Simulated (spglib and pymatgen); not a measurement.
Hf₂CoP structure problem

Space group P2₁/m (No. 11); a = 5.1530 Å, b = 3.5646 Å, c = 7.3577 Å, α = γ = 90.00°, β = 109.33°

| atom | site | symmetry | x | y | z |
|---|---|---|---|---|---|
| Hf | 2e | m | 0.2276 | 0.7500 | 0.4365 |
| Hf | 2e | m | 0.2961 | 0.2500 | 0.0817 |
| Co | 2e | m | 0.3598 | 0.2500 | 0.7107 |
| P | 2e | m | 0.8617 | 0.2500 | 0.2111 |

List the spots of the zero-order Laue zone for the beam along [112].

one of each Friedel pair, out to 0.89 1/Å (kinematic intensities, thin crystal, no double diffraction; above 0.5 % of the strongest):

```tsv
hkl	g (1/Å)	d (Å)	I (%)
1 1 -1	0.349	2.861	68
3 -1 -1	0.649	1.541	32
3 1 -2	0.652	1.535	0.7
2 -2 0	0.696	1.437	61
2 2 -2	0.699	1.431	65
4 0 -2	0.776	1.288	100
1 -3 1	0.889	1.124	35
```

Coordinates from mp-29154 of the Materials Project (computed, not measured). Worked out with spglib and pymatgen to 0.01 Å.
